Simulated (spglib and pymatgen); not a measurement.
Total pair distribution g(r) of the ideal crystal, all pairs weighted alike, broadened by a Gaussian of σ = 0.08 Å:

(r (Å), g(r)): (2.2, 0.00); (2.3, 0.01); (2.4, 0.48); (2.5, 3.46); (2.6, 5.30); (2.7, 1.71); (2.8, 0.12); (2.9, 0.00); (3.0, 0.00); (3.1, 0.00); (3.2, 0.04); (3.3, 0.53); (3.4, 1.76); (3.5, 2.12); (3.6, 1.36); (3.7, 0.72); (3.8, 2.69); (3.9, 3.34); (4.0, 0.87); (4.1, 0.05); (4.2, 0.00); (4.3, 0.00); (4.4, 0.04); (4.5, 0.72); (4.6, 2.98); (4.7, 2.60); (4.8, 0.48); (4.9, 0.02); (5.0, 0.09); (5.1, 0.62); (5.2, 1.25); (5.3, 1.20); (5.4, 0.69); (5.5, 0.14); (5.6, 0.01); (5.7, 0.00); (5.8, 0.03); (5.9, 0.61); (6.0, 2.61)

Task: Pick the candidate that matches the pair distribution.
(A) MgTe, F-43m (No. 216), a = b = c = 6.4640 Å, α = β = γ = 90.00°
(B) Ni3Te2, P2₁/m (No. 11), a = 6.0699 Å, b = 3.7864 Å, c = 7.5257 Å, α = γ = 90.00°, β = 91.19°
(C) HgTe, F-43m (No. 216), a = b = c = 6.5800 Å, α = β = γ = 90.00°
(D) NiTe2, P-3m1 (No. 164), a = b = 3.8674 Å, c = 5.3618 Å, α = β = 90.00°, γ = 120.00°

Result: D, NiTe2, P-3m1 (No. 164), a = b = 3.8674 Å, c = 5.3618 Å, α = β = 90.00°, γ = 120.00°

Other candidates: HgTe, DFT-relaxed, Materials Project mp-2730; MgTe, DFT-relaxed, Materials Project mp-13033; Ni3Te2, DFT-relaxed, Materials Project mp-31103.

Structure: Materials Project mp-2578, relaxed with DFT. Analysis: spglib and pymatgen, 0.01 Å.
